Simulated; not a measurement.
# How a calculation on a (101) slab of ZnO (parent structure as set up here; 12 atoms in the cell) responds to its settings

```yaml
crystal:
  lattice:
    - [3.23341, 0.00000, 0.00000]
    - [0.00000, 5.20148, 0.00000]
    - [0.00000, 0.00000, 16.33190]
  atoms:
    - { symbol: Zn, position: [0.00000, 0.88941, 0.34287] }
    - { symbol: Zn, position: [0.50000, 0.40560, 0.34697] }
    - { symbol: Zn, position: [0.00000, 0.50298, 0.49795] }
    - { symbol: Zn, position: [0.50000, 0.01918, 0.50205] }
    - { symbol: Zn, position: [0.00000, 0.11655, 0.65303] }
    - { symbol: Zn, position: [0.50000, 0.63275, 0.65712] }
    - { symbol: O, position: [0.00000, 0.55090, 0.38369] }
    - { symbol: O, position: [0.50000, 0.74411, 0.30615] }
    - { symbol: O, position: [0.00000, 0.16447, 0.53877] }
    - { symbol: O, position: [0.50000, 0.35768, 0.46123] }
    - { symbol: O, position: [0.00000, 0.77804, 0.69385] }
    - { symbol: O, position: [0.50000, 0.97126, 0.61631] }
```

Base run A: revPBE, default PAW files made with PBE, self-consistent single point.

Its settings: basis.ecutwfc = 420 eV; kpoints.mp_grid.grid = 7 5 1; hamiltonian.xc = revpbe; hamiltonian.pseudopotentials = {kind: paw} (the program's default PAW files); scf.occupations.method = methfessel_paxton; scf.occupations.width = 0.136 eV.

The starting cell was generated: these elements placed on a structure prototype, without a prior relaxation; it need not be a known phase or ordering of this composition. The slab is cut from that crystal, and its faces are unrelaxed. Spin polarisation is off, though cut faces can carry moments; the slab shows no gap. In the base run, forces exceed 1 eV/Å.

Runs:
- B: hamiltonian.xc: revpbe → lda [LDA (PW92)]
- C: hamiltonian.xc: revpbe → pbe [PBE]
- D: hamiltonian.xc: revpbe → pbesol [PBEsol]
- E: hamiltonian.xc: revpbe → rpbe [RPBE]
- F: hamiltonian.xc: revpbe → blyp [BLYP]
- G: basis.ecutwfc: 420 eV → 500 eV; hamiltonian.xc: revpbe → r2scan [r2SCAN]

```json
[
 {"run": "A", "largest force (eV/Å)": "4.114"},
 {"run": "B", "largest force (eV/Å)": "3.402"},
 {"run": "C", "largest force (eV/Å)": "3.942"},
 {"run": "D", "largest force (eV/Å)": "3.641"},
 {"run": "E", "largest force (eV/Å)": "4.168"},
 {"run": "F", "largest force (eV/Å)": "4.204"},
 {"run": "G", "largest force (eV/Å)": "4.008"}
]
```

Run G against A: The largest force goes from 4.114 to 4.008 eV/Å.

Run C against A: The largest force goes from 4.114 to 3.942 eV/Å.

Run B against A: The largest force goes from 4.114 to 3.402 eV/Å.

Keys are those of the program.
